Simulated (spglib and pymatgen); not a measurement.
## Mn$_{3}$Al$_{9}$Si structure problem

Space group P6₃/mmc (No. 194); a = b = 7.467 Å, c = 7.710 Å, α = β = 90.00°, γ = 120.00°

```tsv
atom	site	symmetry	x	y	z
Mn	6h	mm2	0.2331	0.1166	0.2500
Al	12k	.m.	0.2028	0.4057	0.0618
Al	6h	mm2	0.5417	0.0833	0.2500
Si	2a	-3m.	0.0000	0.0000	0.0000
```

Primitive lattice vectors (Å):
```
 7.4665   0.0000   0.0000
-3.7333   6.4662   0.0000
 0.0000   0.0000   7.7105
```

**Question.** Give the reciprocal lattice vectors (with 2π) and the volume of the Brillouin zone.

**Answer.** rows in 1/Å:
```
0.8415  0.4858  0.0000
0.0000  0.9717  0.0000
0.0000  0.0000  0.8149
```

Zone volume 0.6663 Å⁻³.

**Question.** How many irreducible k-points remain of a Γ-centred 4×4×4 mesh, with time reversal?

**Answer.** 12 of 64.

**Question.** Which high-symmetry points and path would a band plot use?

**Answer.** Several could match; the one computed here: the path of Hinuma et al. (seekpath, lattice type hP2): Γ–M, M–K, K–Γ, Γ–A, A–L, L–H, H–A, L–M, H–K.

| point | k1 | k2 | k3 |
|---|---|---|---|
| Γ | 0.0000 | 0.0000 | 0.0000 |
| M | 0.5000 | 0.0000 | 0.0000 |
| K | 0.3333 | 0.3333 | 0.0000 |
| A | 0.0000 | 0.0000 | 0.5000 |
| L | 0.5000 | 0.0000 | 0.5000 |
| H | 0.3333 | 0.3333 | 0.5000 |

The structure is the DFT-relaxed one (GGA, GGA+U or r2SCAN) of Materials Project entry mp-15819. (spglib and pymatgen; tolerance 0.01 Å.)
